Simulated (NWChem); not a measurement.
Species: CH$_{4}$N$_{2}$O$_{2}$Si; SMILES O[Si@H](N=C=O)N

```xyz
10

N     -1.2701    -1.8012     0.3665
Si     0.0110    -0.9115    -0.3749
O      1.4780    -1.3202     0.3150
N     -0.0607     0.8034    -0.1422
C     -0.0399     2.0015     0.0123
O     -0.0383     3.1750     0.1648
H     -1.4912    -1.6602     1.3559
H     -2.1208    -1.9789    -0.1729
H     -0.0896    -1.1806    -1.8428
H      1.5848    -2.2816     0.4263
```
Atoms are numbered in this order, from 1.

Program: NWChem. Structure relaxed at the PBE-D3(BJ)/def2-SVP level. Total energies compare along this basis series because the functional is fixed.

| level | basis functions | energy (Ha) | highest occupied level (eV) | orbital gap (eV) | dipole (D) |
|---|---|---|---|---|---|
| B3LYP/cc-pVDZ | 108 | -590.0997 | -7.42 | 8.03 | 3.82 |
| B3LYP/aug-cc-pVDZ | 178 | -590.1381 | … | … | 3.83 |
| B3LYP/cc-pVTZ | 240 | -590.2409 | -7.71 | 7.88 | 3.80 |

Question: Some entries are withheld; supply them.

Answer: 
- B3LYP/aug-cc-pVDZ, highest occupied level (eV): -7.83
- B3LYP/aug-cc-pVDZ, orbital gap (eV): 7.08
